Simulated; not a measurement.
# Stack of 1T-SnSSe under 1T-SnS2, shifted by a third of the diagonal in a perpendicular field, part 2 of 2

What dipole does a perpendicular field induce in the stack of 1T-SnSSe under 1T-SnS2, shifted by a third of the diagonal, and does the gap follow? A positive field points along +c.

Plane-wave DFT, PBE-D3(BJ), built-in PAW.

So far. Step 2 (Relaxation): The lattice constant a goes from 3.743 to 3.707 Å.

## Step 3: Single point, field 0, start network

A sawtooth potential applies the field, turning back in the middle of the vacuum. With the dipole correction the typed value is the field outside the slab. The induced dipole is small, so the SCF threshold is tight.

The cell differs from the one that the last finished run ended in (c 44.763 → 27.002 Å).

File input.yaml:

```yaml
crystal:
  lattice:
    - [3.7069143268, 0.0, 0.0]
    - [-1.8534571634, 3.2102819766, 0.0]
    - [0.0, 0.0, 27.0015266348]
  atoms:
    - { symbol: Se, position: [0.6666666667, 0.3333333333, 0.3333144871] }
    - { symbol: Sn, position: [0.0, 0.0, 0.3937669016] }
    - { symbol: S, position: [0.3333333333, 0.6666666667, 0.4482531484] }
    - { symbol: S, position: [0.0, 0.0, 0.5580666711] }
    - { symbol: Sn, position: [0.3333333333, 0.6666666667, 0.6123266039] }
    - { symbol: S, position: [0.6666666667, 0.3333333333, 0.6666855129] }
kpoints:
  mp_grid: { grid: [12, 12, 1] }
  band_path:
    path: [[0, 0, 0], [0.5, 0, 0], [0.33333333, 0.33333333, 0], [0, 0, 0]]
    npoints: 16
hamiltonian:
  xc: pbe
  dispersion: d3bj
scf:
  occupations: { method: fermi_dirac, width: 0.02585 }
  convergence: { dr2_threshold: 1.0e-10 }
efield:
  axis: 3
  dipole_correction: true
  ramp_position: 0.97
  ramp_width: 0.06
  amplitude: 0
output:
  dos: { projected: true, e_range: [-6, 5] }
  write_potential: true
  write_density: true
  volumetric_format: npy
  elf: true
```

The run is started by

```bash
dft run input.yaml --threads 2 --pin off --max-ram 3072MiB --backend cpu --events-out ev --progress --plain --runs-dir out
```

Numbers of over 12 decimals in the logs are rounded to 6 here.

Log:

```text
[...]
Crystal: 6 atoms, lattice volume = 321.325 Å³
Basis set: ecut = 420 eV, 6331 PW (Γ)
Bands: 38, of which v1, the nominal top of the filled ones, is band 31 counted from 1 (30 counted from 0)
Symmetry: 6 space group operations
[...]
k-points: 19 of 144 (time reversal used)
[...]
SCF iter   1: F=—  HF=-20227.482532 eV  |F-HF|=—  |Δ(HF+E_count)|=         —  Δρ=1.59e-3  dr2=9.36e-2  ethr=1.77e-3  p=-0.050 e·Å  D=-2.79e-2 V/Å  ΔV_dip=0.75 eV  dr2_dipole=1.83e-2  V_vac-E_F(+/−)=6.04/5.29 eV  ⟨swp⟩=11.3  Hψ=4013  notcnv=0  defer=1
efield: sawtooth ramp at fractional position 0.9700 (set: `efield.ramp_position`, or a place that a band, a saddle search or an elastic batch's reference lends), width 0.0600; the density the first Hamiltonian is built on has a dipole p = -0.050 e·Å; the dipole correction subtracts the counter field D = -2.79e-2 V/Å, which shifts the + side's vacuum level by +0.75 eV against the − side's; the planar-averaged density in the ramp window peaks in size at 5.8e-6 e/Å³
[...]
SCF iter   2: F=—  HF=-20227.501136 eV  |F-HF|=—  |Δ(HF+E_count)|=   1.86e-2  Δρ=3.00e-3  dr2=2.50e-1  ethr=1.51e-4  p=0.018 e·Å  D=1.04e-2 V/Å  ΔV_dip=-0.28 eV  dr2_dipole=4.89e-2  V_vac-E_F(+/−)=5.53/5.81 eV  ⟨swp⟩=4.1  Hψ=1238  notcnv=0  defer=42
[...]
SCF iter  13: F=-20227.471159 eV  HF=-20227.471159 eV  |F-HF|=1.46e-11  |Δ(HF+E_count)|=  1.46e-11  Δρ=3.30e-8  dr2=7.90e-12  ethr=1.00e-12  p=-0.022 e·Å  D=-1.25e-2 V/Å  ΔV_dip=0.34 eV  dr2_dipole=7.00e-13  V_vac-E_F(+/−)=5.85/5.51 eV  ⟨swp⟩=2.0  Hψ=1387  notcnv=0
SCF 1 converged in 13 iterations: F = -20227.471159 eV  dr2 = 7.90e-12
[...]
NSCF: frozen V_eff on 49 k-points
efield: sawtooth ramp at fractional position 0.9700 (kept from the solve that this one continues, or follows in the run), width 0.0600; the density the first Hamiltonian is built on has a dipole p = -0.022 e·Å; the dipole correction subtracts the counter field D = -1.25e-2 V/Å, which shifts the + side's vacuum level by +0.34 eV against the − side's; the planar-averaged density in the ramp window peaks in size at 5.7e-6 e/Å³
WARN: The output density's exchange-correlation potential varies sharply where the density is thin. Do not read a vacuum level from v_tot or v_xc, or from such a field of the output density. On a cell that repeats whose density bears no net charge and no dipole along the vacuum's axis use v_es (v_loc + v_h of the components); under efield.dipole_correction with no amplitude use v_es + v_field, which holds any externa [...]
SCF converged after 13 iterations
Free energy (F): -20227.471159 eV
[...]
Internal energy: -20227.471159 eV  (E = F + TS)
E sigma→0 (E₀):  -20227.471159 eV
Entropy (-TS):   -0.000000 eV (-0.000 meV/atom)
Fermi energy:    0.130080 eV
Dipole field:    D = -0.012474 V/Å  (p = -0.022151 e·Å, saw-weighted, corrected)
Work function:   Φ+ = 5.8468 eV   Φ− = 5.5100 eV
Levels:          The Fermi level and band energies are counted from a zero that moves with the ramp; work functions are not
[...]
--- Band table (eV; the first three rows and the last of 19) ---
  k-point 0: bands = [... 27 lower, -1.0007, -1.0007, -0.2223, -0.2223, 1.2909, 1.9274, 2.8734, 3.1359, ... 3 higher]
  k-point 1: bands = [... 27 lower, -1.0681, -0.9266, -0.6879, -0.2466, 1.6625, 2.1116, 3.2620, 3.5734, ... 3 higher]
  k-point 2: bands = [... 27 lower, -1.5839, -0.9690, -0.8983, -0.3334, 1.9775, 2.1507, 3.6839, 3.9742, ... 3 higher]
  k-point 18: bands = [... 27 lower, -1.4885, -1.4662, -1.4628, -1.2073, 1.7038, 1.8563, 4.7923, 5.0013, ... 3 higher]
```

Run time: 61 s. Hardware: 2 threads of Intel Xeon at 2.50GHz (Skylake/Cascade Lake), shared host; peak memory 0.74 GiB; 1.9 min of CPU time.

Numbers from this step:

| Quantity | Value |
| --- | --- |
| dipole along the normal | -0.02215 e·Å |
| gap along the path | 0.6948 eV |
| smallest direct gap along the path | 1.207 eV |
| step between the vacuum levels | 0.3368 eV |
| ionisation energy, upper face | 6.199 eV |
| electron affinity, upper face | 5.504 eV |
| ionisation energy, lower face | 5.862 eV |
| gap, the smaller of path and mesh | 0.6948 eV |

Running mean over a fixed 2.7 Å (it still follows the layers) of the planar mean; the ramp of the sawtooth is left out. Electron's electrostatic potential energy less the Fermi level against z:

z (Å), electron's electrostatic potential energy less the Fermi level (eV) and a bar from the least value:
```
      3.5       5.51 #############################
      4.0       5.51 #############################
      4.5       5.51 #############################
      5.0       5.51 #############################
      5.5       5.50 #############################
      6.0       5.47 #############################
      6.5       5.34 #############################
      7.0       4.74 ###########################
      7.5       3.42 #######################
      8.0       1.84 ##################
      8.5       0.08 #############
      9.0      -1.62 ########
      9.5      -2.64 #####
     10.0      -3.26 ###
     10.5      -3.79 ##
     11.0      -4.05 #
     11.5      -3.51 ##
     12.0      -2.37 ######
     12.5      -0.90 ##########
     13.0       0.75 ###############
     13.5       1.49 #################
     14.0       1.14 ################
     14.5      -0.32 ############
     15.0      -1.95 #######
     15.5      -3.17 ###
     16.0      -4.09 #
     16.5      -4.32 
     17.0      -4.15 #
     17.5      -3.30 ###
     18.0      -2.09 #######
     18.5      -0.40 ############
     19.0       1.68 ##################
     19.5       3.74 ########################
     20.0       5.24 ############################
     20.5       5.72 ##############################
     21.0       5.82 ##############################
     21.5       5.84 ##############################
     22.0       5.85 ##############################
     22.5       5.85 ##############################
     23.0       5.85 ##############################
     23.5       5.85 ##############################
```

The density of states has structure finer than the step of the table below, so its rows give means over 0.2 eV, whole bins alone (the curve runs from -6 to 2.33 eV). Peaks (eV: height): -4.76: 8.12, -3.19: 7.24, -2.83: 8.77, -1.67: 9.50, -1.62: 10.9, -1.37: 11.7, -1.09: 15.5.

The density of states by energy, zero at the Fermi level of the run, which the smearing sets inside the gap; means over each step:

energy (eV), density of states (states/eV a cell) and a bar:
```
     -5.8        0.8 ###
     -5.6        0.2 #
     -5.4        0.0 
     -5.2        0.9 ###
     -5.0        2.5 #########
     -4.8        4.4 ################
     -4.6        3.6 #############
     -4.4        2.0 #######
     -4.2        2.6 #########
     -4.0        2.7 ##########
     -3.8        3.3 ############
     -3.6        3.5 #############
     -3.4        4.3 ################
     -3.2        5.7 ####################
     -3.0        4.9 ##################
     -2.8        5.6 ####################
     -2.6        3.5 #############
     -2.4        2.8 ##########
     -2.2        2.5 #########
     -2.0        3.8 ##############
     -1.8        4.8 #################
     -1.6        7.0 #########################
     -1.4        8.0 #############################
     -1.2        8.3 ##############################
     -1.0        5.8 #####################
     -0.8        3.6 #############
     -0.6        1.5 #####
     -0.4        0.7 ###
     -0.2        0.0 
      0.0        0.0 
      0.2        0.0 
      0.4        0.3 #
      0.6        0.7 ###
      0.8        1.1 ####
      1.0        1.8 ######
      1.2        2.2 ########
      1.4        3.2 ###########
      1.6        3.9 ##############
      1.8        3.9 ##############
      2.0        2.3 ########
      2.2        0.0
```

Projected DOS per atom over height of the atomic layer and energy from the Fermi level. Layers: Se Sn S S Sn S from below.

Ten even steps from '0' (0.00 states/eV) to '9' (2.54 states/eV), each cell a mean:
```
000000
121232
221121
110111
000000
000000
000000
300000
604201
706909
605607
203303
112202
324313
324424
212312
112212
111111
222222
111111
000000
000000
```
Columns: height of the atomic layer (Å) from 9 to 18.0 (not evenly spaced); rows upwards: energy from the Fermi level (eV) from -5.96 to 2.32.

The electronic bands at the labelled points (eV, zero at the Fermi level of the run, which the smearing sets inside the gap):

```
  point  band 28  band 29  band 30  band 31  band 32  band 33  band 34  band 35
      Γ    -1.13    -1.13    -0.35    -0.35     1.16     1.80     2.74     3.01
halfway    -1.75    -1.09    -1.08    -0.60     1.48     1.65     3.75     4.09
      M    -1.67    -1.26    -1.10    -0.86     0.34     0.75     3.67     3.86
halfway    -1.75    -1.64    -1.35    -1.13     1.13     1.50     4.58     4.74
      K    -1.62    -1.60    -1.59    -1.34     1.57     1.73     4.66     4.87
halfway    -1.73    -1.52    -1.40    -0.81     1.77     1.98     4.44     4.60
      Γ    -1.13    -1.13    -0.35    -0.35     1.16     1.80     2.74     3.01
```

Electrostatic potential energy in the ca plane at fractional y = 0.000, with atoms of Sn and S within 0.2 Å of it. With pseudopotentials it is smooth inside the atoms' cores, unlike the true potential.

Ten even steps from '0' (-20 eV) to '9' (6 eV), each cell a mean:
```
99999999999999999999861799327899995000048889
99999999999999999999873132157899997300268888
99999999999999999998876433578899999766777778
99999999999999999987777777777889999988765567
99999999999999999986678888877789999998764456
99999999999999999987678888877789999998764457
99999999999999999988777655678899999887776677
99999999999999999998875111368899998632577788
99999999999999999999861486137899996100058888
99999999999999999999851899527899984000037889
```
Columns run along c (16.0 Å, from fractional 0.07 to 0.66 of the cell; values clipped at the 3rd and 97th percentile), rows up along a (3.7 Å). Atoms in or near the plane, at fractional coordinates: Sn at (0.39, 0.00), S at (0.56, 0.00).

ELF in the ca plane at fractional y = 0.000, with atoms of Sn and S within 0.2 Å of it. It is the smooth field of the valence electrons, not physical close to the nuclei.

Ten even steps from '0' (0.00) to '9' (0.92), each cell a mean:
```
00000000000000000000122100121000189942785100
00000000000000000112332212222210059988874111
00000000000000002345554222345531016888753223
00000000000000024677765322467764001344432236
00000000000000135777775212467875100001222236
00000000000000125677775312467775100122222236
00000000000000013566664322356652003666642235
00000000000000001233443222234320037998863112
00000000000000000001222101222100179976885100
00000000000000000000122000121000289820685200
```
Columns run along c (16.0 Å, from fractional 0.07 to 0.66 of the cell), rows up along a (3.7 Å). Atoms in or near the plane, at fractional coordinates: Sn at (0.39, 0.00), S at (0.56, 0.00).

Valence density in the ca plane at fractional y = 0.000, with atoms of Sn and S within 0.2 Å of it. It is the smooth field of the valence electrons, not physical close to the nuclei.

Ten steps, logarithmic in the rise over the least value, from '0' (0 e/Å³) to '9' (14 e/Å³), each cell a mean:
```
00000000000000001247985210000234344311000000
00000000000000011235653210000124443211100000
00000000000000112222332211100012332211111110
00000000000001122221112222100001111222222210
00000000000001222221111222100000011222233211
00000000000001122221112222100000111222222211
00000000000000122222222221100011222222222110
00000000000000011224443211000123333211111100
00000000000000001236875210000134444311000000
00000000000000001248996310000244234310000000
```
Columns run along c (16.0 Å, from fractional 0.12 to 0.72 of the cell), rows up along a (3.7 Å). Atoms in or near the plane, at fractional coordinates: Sn at (0.39, 0.00), S at (0.56, 0.00).

The gap is 0.69 eV, with the valence edge 6.20 eV and the conduction edge 5.50 eV under the upper vacuum level.

## Step 4: Single point, field 0.1 V/Å

input.yaml, as its differences from that of step 3:

```diff
@@ -26,7 +26,6 @@
   dipole_correction: true
-  ramp_position: 0.97
-  ramp_width: 0.06
-  amplitude: 0
+  ramp_position: 0.9537
+  ramp_width: 0.087
+  amplitude: 0.1
 output:
-  dos: { projected: true, e_range: [-6, 5] }
   write_potential: true
@@ -34,2 +33 @@
   volumetric_format: npy
-  elf: true
```

Log:

```text
[...]
Crystal: 6 atoms, lattice volume = 321.325 Å³
Basis set: ecut = 420 eV, 6331 PW (Γ)
Bands: 38, of which v1, the nominal top of the filled ones, is band 31 counted from 1 (30 counted from 0)
Symmetry: 6 space group operations
[...]
k-points: 19 of 144 (time reversal used)
[...]
k-point 0: bands = [... 27 lower, -0.9469, -0.9469, -0.2826, -0.2826, 1.2968, 1.9227, 2.9201, 3.0877, ... 3 higher]
  k-point 1: bands = [... 27 lower, -1.0624, -0.8714, -0.7428, -0.3058, 1.6756, 2.0999, 3.3115, 3.5224, ... 3 higher]
  k-point 2: bands = [... 27 lower, -1.6375, -0.9655, -0.8432, -0.3906, 2.0204, 2.1098, 3.6902, 3.9631, ... 3 higher]
  k-point 18: bands = [... 27 lower, -1.5143, -1.4659, -1.4137, -1.2272, 1.6503, 1.9113, 4.7743, 4.9440, ... 3 higher]
[key lines of the parts left out:]
SCF converged after 15 iterations
Free energy (F): -20227.472195 eV
Fermi energy:    0.091922 eV
Dipole field:    D = 0.024143 V/Å  (p = 0.042872 e·Å, saw-weighted, corrected)
```

Elapsed: 62 s, on 2 threads; peak memory 0.67 GiB.

The dipole is 0.0429 e·Å, 0.0650 e·Å from its value without field, and the gap 0.738 eV.

## Step 5: Atoms held, field -0.1 V/Å

input.yaml, as its differences from that of step 4:

```diff
@@ -28,3 +28,3 @@
   ramp_width: 0.087
-  amplitude: 0.1
+  amplitude: -0.1
 output:
```

Log:

```text
[...]
Crystal: 6 atoms, lattice volume = 321.325 Å³
Basis set: ecut = 420 eV, 6331 PW (Γ)
Bands: 38, of which v1, the nominal top of the filled ones, is band 31 counted from 1 (30 counted from 0)
Symmetry: 6 space group operations
[...]
k-points: 19 of 144 (time reversal used)
[...]
k-point 0: bands = [... 27 lower, -1.0485, -1.0485, -0.1608, -0.1608, 1.2768, 1.9422, 2.8231, 3.1901, ... 3 higher]
  k-point 1: bands = [... 27 lower, -1.0681, -0.9797, -0.6304, -0.1862, 1.6384, 2.1362, 3.2107, 3.6282, ... 3 higher]
  k-point 2: bands = [... 27 lower, -1.5277, -0.9649, -0.9522, -0.2747, 1.9263, 2.2019, 3.6564, 4.0059, ... 3 higher]
  k-point 18: bands = [... 27 lower, -1.5289, -1.5106, -1.4169, -1.1670, 1.7584, 1.8024, 4.8054, 5.0593, ... 3 higher]
[key lines of the parts left out:]
SCF converged after 14 iterations
Free energy (F): -20227.476625 eV
Fermi energy:    0.162467 eV
Dipole field:    D = -0.049087 V/Å  (p = -0.087167 e·Å, saw-weighted, corrected)
```

Elapsed: 60 s, on 2 threads; peak memory 0.66 GiB.

The dipole is -0.0872 e·Å, -0.0650 e·Å from its value without field, and the gap 0.637 eV.

## Step 6: Response, atoms held

This step: plane-wave DFT, PBE-D3(BJ), built-in PAW; response to a field along the normal, atoms held.

The dipoles give the slope, and the difference of two potentials shows where the field is screened.

Numbers from this step:

```yaml
equivalent_conductor_thickness_p_eps_0ae: 9.887 Å
distance_between_the_outer_atoms: 9.002 Å
```

Dipole of the cell against applied field:

```
applied field (V/Å)  dipole of the cell (e·Å)
            -0.1000                   -0.0872
             0.0000                   -0.0222
             0.1000                    0.0429
```

Local field over the applied field, running mean. From the potentials at -0.1 and 0.1 V/Å; running mean over 2.8 Å. Local field over applied field against z:

```
z (Å)  local field over applied field
  4.5                           0.998
  5.0                           0.995
  5.5                           0.985
  6.0                           0.959
  6.5                           0.897
  7.0                           0.783
  7.5                           0.631
  8.0                           0.464
  8.5                           0.300
  9.0                           0.170
  9.5                          0.0929
 10.0                          0.0586
 10.5                          0.0471
 11.0                          0.0620
 11.5                           0.101
 12.0                           0.161
 12.5                           0.234
 13.0                           0.295
 13.5                           0.322
 14.0                           0.309
 14.5                           0.259
 15.0                           0.188
 15.5                           0.123
 16.0                          0.0776
 16.5                          0.0602
 17.0                          0.0763
 17.5                           0.127
 18.0                           0.218
 18.5                           0.351
 19.0                           0.513
 19.5                           0.676
 20.0                           0.819
 20.5                           0.919
 21.0                           0.970
 21.5                           0.990
 22.0                           0.997
 22.5                           0.999
```

Electrons, planar mean, per unit field. Table of induced electron density by z:

z (Å), induced electron density (e/Å³ per V/Å) and a bar from the least value:
```
      4.5    0.00000 ###############
      5.0    0.00002 ###############
      5.5    0.00005 ###############
      6.0    0.00016 ###############
      6.5    0.00045 #################
      7.0    0.00115 ####################
      7.5    0.00251 #########################
      8.0    0.00357 ##############################
      8.5    0.00199 #######################
      9.0    0.00092 ###################
      9.5    0.00041 #################
     10.0   -0.00113 ##########
     10.5   -0.00029 ##############
     11.0    0.00075 ##################
     11.5    0.00022 ################
     12.0   -0.00100 ###########
     12.5   -0.00167 ########
     13.0   -0.00229 #####
     13.5   -0.00044 #############
     14.0    0.00186 #######################
     14.5    0.00209 ########################
     15.0    0.00112 ####################
     15.5    0.00039 ################
     16.0   -0.00095 ###########
     16.5   -0.00006 ###############
     17.0    0.00091 ###################
     17.5   -0.00021 ##############
     18.0   -0.00115 ##########
     18.5   -0.00240 #####
     19.0   -0.00348 
     19.5   -0.00214 ######
     20.0   -0.00090 ###########
     20.5   -0.00033 #############
     21.0   -0.00011 ##############
     21.5   -0.00003 ###############
     22.0   -0.00001 ###############
     22.5    0.00000 ###############
```

The smaller of the gaps on the path and on the k-mesh, counted as 0 under 0.03 eV. The gap by applied field:

```
applied field (V/Å)  gap (eV)
            -0.1000     0.637
             0.0000     0.695
             0.1000     0.738
```

By hand: between -0.1 and 0.1 V/Å the dipole changes by 0.1300 e·Å, a slope of 0.6502 e·Å²/V. A perfect conductor of thickness t has p = ε₀AEt, so t = 180.95 × 0.6502 / 11.900 = 9.89 Å (e/ε₀ = 180.95 V·Å, A in Å²).

The induced dipole is that of a conductor 9.89 Å thick.

## Step 7: Results

* gap without field: 0.695 eV
* ionisation energy, upper face: 6.20 eV
* electron affinity, upper face: 5.50 eV
* step between the vacuum levels: 0.337 eV
* equivalent conductor thickness, atoms held: 9.89 Å

What this shows: The induced dipole equals that of a perfect conductor 9.89 Å thick, while the outer atoms lie 9.00 Å apart; an out-of-plane ε follows only once a thickness t is chosen, by 1 − 1/ε = 9.89 Å / t. The two faces differ: the vacuum level above lies 0.34 eV higher than the one below. The gap goes from 0.69 eV to 0.64 eV at -0.1 V/Å. Semilocal functionals give gaps that are too small, and excitons are not included. Spin-orbit coupling is left out, which matters for the bands of elements this heavy.

[Logs are printed without paths, hosts, clocks, repeated set-up lines and the standing remarks that a program may print on its own settings, such as how far it seeks lower states.]

[Hosts, paths, dates, database ids (printed as entryN), source tags and the programs' standing remarks are cut or masked in the printed files.]

[Maps of the electrostatic potential energy from the program leave out the sawtooth potential of an applied field or a dipole correction, so their vacuum need not be flat; planar profiles and work functions include it.]

[The density of states shown here was stored with 400 of the rows of the run's finer table, so its peaks can read low, often by over a quarter, or be missed, and its means over a window can be off by a tenth or more.]
